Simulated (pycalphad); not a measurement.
**Phase fractions of Al-5.88Cu-3.39Li (at.%)**

All values are pycalphad results on the COST 507 light-alloy database (1999) (1 atm), not direct measurements. The database dates from 1999; later assessments differ in places, in temperatures and in the compounds included. Amounts are mole fractions of atoms. Diffusion is slow at the low end, where real alloys seldom reach equilibrium.

```json
[
 {"T (K)": "900", "LIQUID": "1.000", "FCC_A1": "-", "ALCULI_TB": "-", "ALCULI_T1": "-"},
 {"T (K)": "860", "LIQUID": "0.485", "FCC_A1": "0.515", "ALCULI_TB": "-", "ALCULI_T1": "-"},
 {"T (K)": "820", "LIQUID": "0.294", "FCC_A1": "0.706", "ALCULI_TB": "-", "ALCULI_T1": "-"},
 {"T (K)": "780", "LIQUID": "-", "FCC_A1": "0.863", "ALCULI_TB": "0.137", "ALCULI_T1": "-"},
 {"T (K)": "740", "LIQUID": "-", "FCC_A1": "0.845", "ALCULI_TB": "0.155", "ALCULI_T1": "-"},
 {"T (K)": "700", "LIQUID": "-", "FCC_A1": "0.834", "ALCULI_TB": "0.166", "ALCULI_T1": "-"},
 {"T (K)": "660", "LIQUID": "-", "FCC_A1": "0.826", "ALCULI_TB": "0.168", "ALCULI_T1": "0.007"},
 {"T (K)": "620", "LIQUID": "-", "FCC_A1": "0.817", "ALCULI_TB": "0.154", "ALCULI_T1": "0.030"},
 {"T (K)": "580", "LIQUID": "-", "FCC_A1": "0.809", "ALCULI_TB": "0.141", "ALCULI_T1": "0.050"},
 {"T (K)": "540", "LIQUID": "-", "FCC_A1": "0.804", "ALCULI_TB": "0.130", "ALCULI_T1": "0.066"},
 {"T (K)": "500", "LIQUID": "-", "FCC_A1": "0.800", "ALCULI_TB": "0.121", "ALCULI_T1": "0.078"},
 {"T (K)": "460", "LIQUID": "-", "FCC_A1": "0.798", "ALCULI_TB": "0.115", "ALCULI_T1": "0.088"},
 {"T (K)": "420", "LIQUID": "-", "FCC_A1": "0.796", "ALCULI_TB": "0.110", "ALCULI_T1": "0.094"}
]
```

Database names, with the compositions (at.%) that they take in these runs: ALCULI_TB: Al 60 Cu 32 Li 8; ALCULI_T1: Al 50 Cu 25 Li 25. FCC_A1 is fcc.
